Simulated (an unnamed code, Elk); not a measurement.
**NaGeCl3: X-ray structure factors from the self-consistent density**

Structure refinements treat a crystal as free atoms side by side. For a made-up structure of NaGeCl3 (cell and positions from a r2SCAN relaxation) the runs below show what the calculated density changes in F(hkl).

Main program and level: Elk 11.2.3 (patched build); DFT, PBE, all-electron APW+lo, Dirac cores, scalar-relativistic bands, static density, no spin.

The structure was built from a prototype and need not be the compound's stable phase.

### 1. Starting point

Symmetry: R3m, No. 160, trigonal system. Conventional cell: a = 7.348 Å, b = 7.348 Å, c = 10.760 Å, α = 90.00°, β = 90.00°, γ = 120.00°. Ge has 3 Cl at 2.36 Å nearest. Cl has 1 Ge at 2.36 Å and 1 Na at 2.74 Å nearest. Na has 3 Cl at 2.74 Å nearest. Farther neighbours and most contacts between anions are not listed.

### 2. Ground state and structure factors

An all-electron density is needed, since X-rays see the cores too. Task 0 finds the density and task 195 Fourier-transforms it; tshift is off so that phases refer to the origin typed.

Contents of elk.in:

```
tasks
  0
  195

xctype
  20

spinpol
  .false.

rgkmax
  7.0

gmaxvr
  14.0

lmaxo
  7

lmaxapw
  8

swidth
  0.002

tshift
  .false.

ramdisk
  .false.

hmaxvr
  5.5

maxscl
  120

epspot
  1e-06

sppath
  './'

avec
  6.94271478528 4.00837824981 6.77783623377
  -6.94271478528 4.00837824981 6.77783623377
  0.00000000000 -8.01675650076 6.77783623310

atoms
  3
  'Ge.in'
  1
  0.4938495019 0.4938495019 0.4938495019   0.000000 0.000000 0.000000
  'Cl.in'
  3
  0.9243156578 0.4526027995 0.4526027995   0.000000 0.000000 0.000000
  0.4526027995 0.9243156578 0.4526027995   0.000000 0.000000 0.000000
  0.4526027995 0.4526027995 0.9243156578   0.000000 0.000000 0.000000
  'Na.in'
  1
  1.1303959413 1.1303959413 1.1303959413   0.000000 0.000000 0.000000

ngridk
  4 4 4
```

Command:

```sh
$ OMP_NUM_THREADS=4 elk
```

Numbers of over 12 decimals in the logs are rounded to 6 here.

What it wrote:

```text
┌─────────────────────────┐
│ Elk code version 11.2.3 │
└─────────────────────────┘

All units are atomic (Hartree, Bohr, etc.)

┌─────────────────────────────────────────────────┐
│ Ground-state run starting from atomic densities │
└─────────────────────────────────────────────────┘

Lattice vectors :
   6.942714785       4.008378250       6.777836234
  -6.942714785       4.008378250       6.777836234
   0.000000000      -8.016756501       6.777836233

Reciprocal lattice vectors :
  0.4525020472      0.2612521788      0.3090064484
 -0.4525020472      0.2612521788      0.3090064484
  0.4415962277E-17 -0.5225043576      0.3090064484

Unit cell volume      :    1131.723523
Brillouin zone volume :   0.2191791621

Muffin-tin inner radius fraction :   0.1000000000E-01

Nuclei treated as point charges

Species : 1 (Ge)
 parameters loaded from : Ge.in
 name : germanium
 nuclear charge    :   -32.00000000
 electronic charge :    32.00000000
 atomic mass :    132414.6196
 muffin-tin radius :    2.299201135
 number of radial points in muffin-tin :    993
 inner part over the whole radius :   0.9874712123E-02
 number on inner part of muffin-tin    :    701
 approximate nuclear radius :   0.7637961215E-04
 number of mesh points to nuclear radius :    341
 atomic positions (lattice), magnetic fields (Cartesian) :
  1 :   0.49384950  0.49384950  0.49384950    0.00000000  0.00000000  0.00000000

Species : 2 (Cl)
 parameters loaded from : Cl.in
 name : chlorine
 nuclear charge    :   -17.00000000
 electronic charge :    17.00000000
 atomic mass :    64626.86550
 muffin-tin radius :    2.107601040
 number of radial points in muffin-tin :    793
 inner part over the whole radius :   0.9928217060E-02
 number on inner part of muffin-tin    :    554
 approximate nuclear radius :   0.6305718926E-04
 number of mesh points to nuclear radius :    253
 atomic positions (lattice), magnetic fields (Cartesian) :
  1 :   0.92431566  0.45260280  0.45260280    0.00000000  0.00000000  0.00000000
  2 :   0.45260280  0.92431566  0.45260280    0.00000000  0.00000000  0.00000000
  3 :   0.45260280  0.45260280  0.92431566    0.00000000  0.00000000  0.00000000

Species : 3 (Na)
 parameters loaded from : Na.in
 name : sodium
 nuclear charge    :   -11.00000000
 electronic charge :    11.00000000
 atomic mass :    41907.78703
 muffin-tin radius :    2.200000000
 number of radial points in muffin-tin :    793
 inner part over the whole radius :   0.9883648912E-02
 number on inner part of muffin-tin    :    551
 approximate nuclear radius :   0.5574345702E-04
 number of mesh points to nuclear radius :    238
 atomic positions (lattice), magnetic fields (Cartesian) :
  1 :   0.13039594  0.13039594  0.13039594    0.00000000  0.00000000  0.00000000

Total number of atoms per unit cell :    5
Total muffin-tin volume :    213.1595957
 ratio of muffin-tin to unit cell volume :   0.1883495318

Spin treatment :
 spin-unpolarised

Number of Bravais lattice symmetries :   12
Number of crystal symmetries         :    6
Crystal has no inversion symmetry
Complex Hermitian eigensolver will be used

k-point grid :      4     4     4
k-point offset :    0.000000000       0.000000000       0.000000000
k-point set is reduced with full crystal symmetry group
Total number of k-points :       20

Muffin-tin radius times maximum |G+k| :    7.000000000
 using average radius
Maximum |G+k| for APW functions       :    3.234151380
Maximum (1/2)|G+k|²                   :    5.229867575
Maximum |G| for potential and density :    14.00000000
Constant for pseudocharge density :    8
 order of it for each species :   15  15  15
 order of it for pair densities of each species (exact exchange by exxq0 0: 16) :   11   9  10
Radial integration step length :    1

G-vector grid sizes :     48    48    48
Number of G-vectors :    52477

Maximum angular momentum used for
 APW functions            :    8
 outer part of muffin-tin :    7
 inner part of muffin-tin :    2

Total nuclear charge    :   -94.00000000
[...]
correlation                 :     -3.941386
 electron entropic           :    -0.46504625889434E-11
 total energy                :     -3648.7320308475

Density of states at Fermi energy :   0.5622723805E-07
 (states/Hartree/unit cell)

Estimated indirect band gap :   0.8375114549E-01
 from k-point 17 to k-point 17
Estimated direct band gap   :   0.8375114549E-01
 at k-point 17

Charges :
 core                        :    50.00000000
 valence                     :    44.00000000
 interstitial                :    7.472425204
 muffin-tins (core leakage)
  species : 1 (Ge)
   atom 1                    :    29.93326497     (  0.5932494212E-03)
  species : 2 (Cl)
[...]
species : 3 (Na)
[...]
total in muffin-tins        :    86.52757480
 total calculated charge     :    93.99876766
 total charge                :    94.00000000
 error                       :   0.1232336058E-02

RMS change in Kohn-Sham potential (target) :   0.5154070961     (  0.1000000000E-05)
Absolute change in total energy (target)   :    1.755036261     (  0.1000000000E-03)

[... loops 3 to 13 left out ...]

┌──────────────────┐
│ Loop number : 14 │
└──────────────────┘

Energies :
 Fermi                       :     0.45782073823609E-01
 sum of occupied eigenvalues :     -2085.7892450938
 electron kinetic            :      3697.5646859093
 core electron kinetic       :      3433.3834747221
 Coulomb                     :     -7165.1026503006
 Coulomb potential           :     -5551.7271308997
 nuclear-nuclear             :     -370.60051248512
 electron-nuclear            :     -8043.3498317128
 Hartree                     :      1248.8476938973
 Madelung                    :     -4389.2390848508
 xc potential                :     -231.62680010338
 exchange                    :     -174.75556256208
 correlation                 :     -3.938428
 electron entropic           :    -0.84510818538069E-11
 total energy                :     -3646.2319548589

Density of states at Fermi energy :   0.1031553776E-06
 (states/Hartree/unit cell)

Estimated indirect band gap :   0.7873832361E-01
 from k-point 17 to k-point 17
Estimated direct band gap   :   0.7873832361E-01
 at k-point 17

Charges :
 core                        :    50.00000000
 valence                     :    44.00000000
 interstitial                :    7.667007148
 muffin-tins (core leakage)
  species : 1 (Ge)
[...]
species : 2 (Cl)
[...]
species : 3 (Na)
[...]
total in muffin-tins        :    86.33299285
 total calculated charge     :    93.99875264
 total charge                :    94.00000000
 error                       :   0.1247364050E-02

RMS change in Kohn-Sham potential (target) :   0.8799616264E-07 (  0.1000000000E-05)
Absolute change in total energy (target)   :   0.3970825310E-04 (  0.1000000000E-03)

Convergence targets achieved

┌──────────────────┐
│ Loop number : 15 │
└──────────────────┘

Energies :
 Fermi                       :     0.45782046718021E-01
 sum of occupied eigenvalues :     -2085.7892459723
 electron kinetic            :      3697.5646854307
 core electron kinetic       :      3433.3834743850
 Coulomb                     :     -7165.1026502256
 Coulomb potential           :     -5551.7271302180
 nuclear-nuclear             :     -370.60051248512
 electron-nuclear            :     -8043.3498321582
 Hartree                     :      1248.8476944178
 Madelung                    :     -4389.2390851166
 xc potential                :     -231.62680118496
 exchange                    :     -174.75556256242
 correlation                 :     -3.938428
 electron entropic           :    -0.84510967956911E-11
 total energy                :     -3646.2319552638

Density of states at Fermi energy :   0.1031555648E-06
 (states/Hartree/unit cell)

Estimated indirect band gap :   0.7873830924E-01
 from k-point 17 to k-point 17
Estimated direct band gap   :   0.7873830924E-01
 at k-point 17

Charges :
 core                        :    50.00000000
 valence                     :    44.00000000
 interstitial                :    7.667007001
 muffin-tins (core leakage)
  species : 1 (Ge)
[...]
species : 2 (Cl)
[...]
atom 2                    :    15.41241019     (  0.3039102383E-04)
   atom 3                    :    15.41241019     (  0.3039102383E-04)
  species : 3 (Na)
   atom 1                    :    10.00302310     ( -0.9715865668E-07)
 total in muffin-tins        :    86.33299300
 total calculated charge     :    93.99875264
 total charge                :    94.00000000
 error                       :   0.1247364185E-02

┌──────────────────────────────┐
│ Self-consistent loop stopped │
└──────────────────────────────┘

Warning : core states of species 1 leak from the muffin-tin :   0.5833163100E-03

Wrote STATE.OUT
```

Run time: 62 s. Hardware: 4 threads of Arm Neoverse V1, shared host; peak memory 0.23 GiB; 3 min of CPU time.

SFACRHO.OUT:

```text

h k l indices transformed by vhmat matrix:
   1.000000000       0.000000000       0.000000000    
   0.000000000       1.000000000       0.000000000    
   0.000000000       0.000000000       1.000000000    

      h      k      l  multipl.   |H|            Re(F)            Im(F)           |F|

      0      0      0      1   0.0000000       94.000000      0.10559680E-15   94.000000    
      0     -1      0      3  0.60703854      -39.136899      -10.424119       40.501348    
      0      0      1      3  0.60703854      -39.136899       10.424119       40.501348    
      1      0      1      3  0.80929027       18.888994       19.415170       27.087689    
     -1     -1      0      3  0.80929027       18.888994      -19.415170       27.087689    
     -1      0      1      6  0.90500409       23.372593      0.26680535E-10   23.372593    
      1      1      1      1  0.92701935      -14.649838      -28.198795       31.777190    
     -1     -1     -1      1  0.92701935      -14.649838       28.198795       31.777190    
      1     -1      1      3   1.0897377       15.824655      -6.2656047       17.019915    
     -1      1     -1      3   1.0897377       15.824655       6.2656047       17.019915    
      0      0      2      3   1.2140771       53.748388      -18.129799       56.723706    
     -2      0      0      3   1.2140771       53.748388       18.129799       56.723706    
      1      2      0      6   1.2955297      -37.752513       18.829473       42.187691    
     -1     -2      0      6   1.2955297      -37.752513      -18.829473       42.187691    
      2      1      1      3   1.3419279       12.428068       6.2854837       13.927102    
     -1     -2     -1      3   1.3419279       12.428068      -6.2854837       13.927102    
      0     -1      2      6   1.4165312      -28.378688       16.150125       32.652357    
     -2      0      1      6   1.4165312      -28.378688      -16.150125       32.652357
```

Elk indexes on the primitive cell of elk.in and gives |H| = 4π sin θ/λ in inverse bohr. Below, one row stands for each form hkl of the conventional cell (m members, Friedel mates merged), F is for one primitive cell and the density is static (no thermal factor). Free-atom factors are Waasmaier and Kirfel's, and R is Σm||F|−|F'||/Σm|F|.

```tsv
hkl	m	sin θ/λ (Å⁻¹)	abs F, DFT	neutral atoms	diff.	abs of complex diff.
101	6	0.091	40.501	40.322	+0.179	0.180
012	6	0.122	27.088	27.228	-0.140	0.280
110	6	0.136	23.373	23.657	-0.284	0.284
003	2	0.139	31.777	31.416	+0.361	0.504
021	6	0.164	17.020	16.668	+0.352	0.353
202	6	0.183	56.724	56.426	+0.298	0.445
113	12	0.195	42.188	42.078	+0.109	0.211
104	6	0.202	13.927	14.003	-0.076	0.124
211	12	0.213	32.652	32.503	+0.149	0.172
122	12	0.228	15.273	15.338	-0.064	0.108
300	6	0.236	22.196	22.175	+0.021	0.089
024	6	0.243	41.797	41.794	+0.002	0.169
015	6	0.245	24.464	24.629	-0.165	0.217
220	6	0.272	59.360	59.477	-0.117	0.117
```

### 3. The highest occupied states alone

An energy window below the Fermi level keeps the highest occupied states, to see at which angles they scatter; shallow core shells can lie inside it and anion s states outside. No new self-consistency is needed.

Edit elk.in of step 2 so:

```diff
@@ -1,3 +1,2 @@
 tasks
-  0
   195
@@ -40,2 +39,5 @@
 
+wsfac
+  -0.505460 0.345780
+
 sppath
```

Command:

```sh
$ OMP_NUM_THREADS=4 elk
```

What it wrote:

```text
┌─────────────────────────────────┐
│ Elk code version 11.2.3 started │
└─────────────────────────────────┘

Info(readinput): the functional depends on the density's gradient
 muffin-tin radial points multiplied by    2.00000
 (not where nrmtscf is given)

┌────────────────────┐
│ Current task : 195 │
└────────────────────┘
Info(checkmt): changed muffin-tin radius of species 1 (Ge) from   2.4000 to   2.2992
Info(checkmt): changed muffin-tin radius of species 2 (Cl) from   2.2000 to   2.1076

Info(sfacrho): density structure factors written to SFACRHO.OUT

 Energy window :  -0.5054600000      0.3457800000

┌──────────────────┐
│ Elk code stopped │
└──────────────────┘
```

The job ended after 18 s (4 threads; peak memory 0.16 GiB).

States within 15 eV below the Fermi level hold 20.00 electrons; any levels below the window count with the cores. Their amplitudes can exceed the total, where window and core parts have opposite phase:

```tsv
hkl	sin θ/λ (Å⁻¹)	abs F, window	abs F, all
101	0.091	6.474	40.501
012	0.122	2.713	27.088
110	0.136	1.760	23.373
003	0.139	8.368	31.777
021	0.164	6.506	17.020
202	0.183	6.864	56.724
113	0.195	2.316	42.188
104	0.202	1.235	13.927
211	0.213	1.989	32.652
122	0.228	0.934	15.273
```

### 4. Another functional

The difference from free atoms is small, so it is set against the change that LDA (Perdew-Wang) makes.

Edit elk.in of step 3 so:

```diff
@@ -1,2 +1,3 @@
 tasks
+  0
   195
@@ -4,3 +5,3 @@
 xctype
-  20
+  3
 
@@ -39,5 +40,2 @@
 
-wsfac
-  -0.505460 0.345780
-
 sppath
```

Command:

```sh
$ OMP_NUM_THREADS=4 elk
```

What it wrote:

```text
┌─────────────────────────┐
│ Elk code version 11.2.3 │
└─────────────────────────┘

All units are atomic (Hartree, Bohr, etc.)

┌─────────────────────────────────────────────────┐
│ Ground-state run starting from atomic densities │
└─────────────────────────────────────────────────┘

Lattice vectors :
   6.942714785       4.008378250       6.777836234
  -6.942714785       4.008378250       6.777836234
   0.000000000      -8.016756501       6.777836233

Reciprocal lattice vectors :
  0.4525020472      0.2612521788      0.3090064484
[...]
species : 1 (Ge)
[...]
species : 2 (Cl)
[...]
atom 3                    :    15.37913065     (  0.2317625650E-04)
  species : 3 (Na)
   atom 1                    :    10.00590166     ( -0.1555072438E-05)
 total in muffin-tins        :    86.25382744
 total calculated charge     :    93.99876907
 total charge                :    94.00000000
 error                       :   0.1230927086E-02

┌──────────────────────────────┐
│ Self-consistent loop stopped │
└──────────────────────────────┘

Warning : core states of species 1 leak from the muffin-tin :   0.5944109381E-03

Wrote STATE.OUT
[key lines of the parts left out:]
total energy                :     -3638.6825969364
```

Run time: 48 s. Hardware: 4 threads; peak memory 0.21 GiB.

Against the first run R = 0.07 %; the largest change is -0.067 at 021.

### 5. Basis size

A smaller basis shows how fast F responds to it; the change is likely larger than the basis error of the first run, but doesn't show convergence.

Edit elk.in of step 4 so:

```diff
@@ -5,3 +5,3 @@
 xctype
-  3
+  20
 
@@ -11,3 +11,3 @@
 rgkmax
-  7.0
+  5.5
```

Command:

```sh
$ OMP_NUM_THREADS=4 elk
```

What it wrote:

```text
┌─────────────────────────┐
│ Elk code version 11.2.3 │
└─────────────────────────┘

All units are atomic (Hartree, Bohr, etc.)

┌─────────────────────────────────────────────────┐
│ Ground-state run starting from atomic densities │
└─────────────────────────────────────────────────┘

Lattice vectors :
   6.942714785       4.008378250       6.777836234
  -6.942714785       4.008378250       6.777836234
   0.000000000      -8.016756501       6.777836233

Reciprocal lattice vectors :
  0.4525020472      0.2612521788      0.3090064484
[...]
species : 1 (Ge)
[...]
species : 2 (Cl)
[...]
atom 3                    :    15.37359897     (  0.3022503323E-04)
  species : 3 (Na)
   atom 1                    :    9.997077787     ( -0.9715865534E-07)
 total in muffin-tins        :    86.19744397
 total calculated charge     :    93.99899993
 total charge                :    94.00000000
 error                       :   0.1000073578E-02

┌──────────────────────────────┐
│ Self-consistent loop stopped │
└──────────────────────────────┘

Warning : core states of species 1 leak from the muffin-tin :   0.5868938894E-03

Wrote STATE.OUT
[key lines of the parts left out:]
total energy                :     -3646.1529447216
```

It took 34 s on 4 threads; peak memory 0.2 GiB.

Against the first run R = 0.05 %; the largest change is +0.051 at 009.

### 6. Settings against the effect

```tsv
run	R against the first run (%)	R against neutral atoms, low angle (%)	wall time
PBE, rgkmax 7	0.00	0.41	62 s
LDA (Perdew-Wang)	0.07	0.38	48 s
rgkmax 5.5	0.05	0.41	34 s
```

### 7. What came out

```json
{"R against neutral atoms, sin θ/λ < 0.3 Å⁻¹": "0.41 %", "R against neutral atoms, 0.3 to 0.63 Å⁻¹": "0.25 %"}
```

Independent neutral atoms miss the calculated amplitudes by R = 0.41 % below 0.3 Å⁻¹ and 0.25 % from there to 0.63 Å⁻¹; by shells, 0.71 % below 0.15 Å⁻¹ (4 forms), 0.37 % 0.15 to 0.3 (17 forms), 0.32 % 0.3 to 0.45 (37 forms), 0.22 % above 0.45 (91 forms). Bonding, aspherical density and the tables' own atoms all enter these figures, and the runs don't part them. The largest change of an amplitude is +0.36 electrons, at 003. R counts amplitudes alone; phases shift too. The window's part falls from 20.0 electrons at the origin to at most 0.32 between 0.45 and 0.63 Å⁻¹. Below 0.3 Å⁻¹ the changes that finished (LDA (Perdew-Wang) and rgkmax 5.5) move F by R = 0.05 % at most, against the 0.41 % that separates it from free atoms. The k-mesh has no finished test. Part of the difference isn't bonding: the tables are fits to free atoms and ions calculated by other methods than this functional. Thermal motion, anomalous dispersion and extinction are left out.

[Logs are printed without paths, hosts, clocks, repeated set-up lines and the standing remarks that a program may print on its own settings, such as how far it seeks lower states.]

[Hosts, paths, dates, database ids (printed as entryN), source tags and the programs' standing remarks are cut or masked in the printed files.]
